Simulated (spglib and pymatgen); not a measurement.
**Zr2AlSi: one structure**

Space group Amm2 (No. 38); a = 3.849 Å, b = 3.854 Å, c = 10.181 Å, α = 90.00°, β = 90.00°, γ = 90.00°

| atom | site | symmetry | x | y | z |
|---|---|---|---|---|---|
| Zr | 2a | mm2 | 0.0000 | 0.0000 | 0.1434 |
| Zr | 2b | mm2 | 0.5000 | 0.5000 | 0.3563 |
| Al | 2a | mm2 | 0.0000 | 0.0000 | 0.4206 |
| Si | 2b | mm2 | 0.5000 | 0.5000 | 0.0797 |

Question: Compute the powder pattern for Mo Kα radiation (λ = 0.71073 Å).

Answer: Simulated powder pattern, Mo Kα, λ = 0.71073 Å (kinematic, ideal powder, no thermal factors, no anomalous dispersion; the 30 strongest lines at most, above 1 %, up to 2θ = 45°):

```tsv
2θ (°)	d (Å)	I/Imax (%)	hkl
11.32	3.605	15	(011)
13.29	3.070	44	(102)
15.52	2.631	100	(111)
16.04	2.547	46	(013)
16.05	2.545	28	(004)
19.26	2.124	34	(113)
19.27	2.123	17	(104)
21.25	1.927	21	(020)
21.28	1.925	21	(200)
25.15	1.632	16	(122)
25.17	1.631	20	(115)
26.46	1.553	8.5	(106)
26.75	1.536	13	(024)
26.76	1.536	22	(213)
26.77	1.535	13	(204)
28.84	1.427	10	(124)
30.25	1.362	15	(220)
30.28	1.361	14	(017)
34.16	1.210	10	(131)
34.18	1.209	7.6	(126)
34.19	1.209	10	(311)
34.21	1.208	6.2	(108)
34.40	1.202	5.0	(033)
34.43	1.201	12	(224)
36.10	1.147	5.0	(133)
36.13	1.146	7.5	(313)+(304)
37.30	1.111	14	(217)
39.73	1.046	4.7	(135)
40.62	1.024	7.0	(128)
40.81	1.019	5.7	(233)
```

Coordinates from mp-1215490 of the Materials Project (computed, not measured). Analysis: spglib and pymatgen, 0.01 Å.
